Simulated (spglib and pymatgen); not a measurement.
Simulated powder pattern, Cu Kα, λ = 1.54184 Å (kinematic, ideal powder, no thermal factors, no anomalous dispersion; the 14 strongest lines at most, above 1 %, up to 2θ = 90°):

| 2θ (°) | I/Imax (%) |
|---|---|
| 19.33 | 34 |
| 19.60 | 28 |
| 28.94 | 29 |
| 33.64 | 39 |
| 34.13 | 62 |
| 37.86 | 100 |
| 38.01 | 39 |
| 39.23 | 22 |
| 40.18 | 36 |
| 40.61 | 86 |
| 40.76 | 44 |
| 41.32 | 21 |
| 64.89 | 22 |
| 69.73 | 23 |

Question: Pick the candidate that matches the pattern.
(A) LuAlCo, Amm2 (No. 38), a = 8.3308 Å, b = 5.3286 Å, c = 9.0568 Å, α = β = γ = 90.00°
(B) LuCo4B, Cmmm (No. 65), a = 5.0215 Å, b = 8.4693 Å, c = 6.7229 Å, α = β = γ = 90.00°
(C) LuCo5P3, Pnma (No. 62), a = 11.6640 Å, b = 3.6119 Å, c = 10.2222 Å, α = β = γ = 90.00°
(D) LuInCo4, F-43m (No. 216), a = b = c = 7.0137 Å, α = β = γ = 90.00°

Answer: A, LuAlCo, Amm2 (No. 38), a = 8.3308 Å, b = 5.3286 Å, c = 9.0568 Å, α = β = γ = 90.00°

Other candidates: LuCo4B, DFT-relaxed, Materials Project mp-1210782; LuInCo4, DFT-relaxed, Materials Project mp-1025033; LuCo5P3, DFT-relaxed, Materials Project mp-1196904.

Coordinates from mp-1222417 of the Materials Project (computed, not measured). By spglib and pymatgen, symprec 0.01 Å.
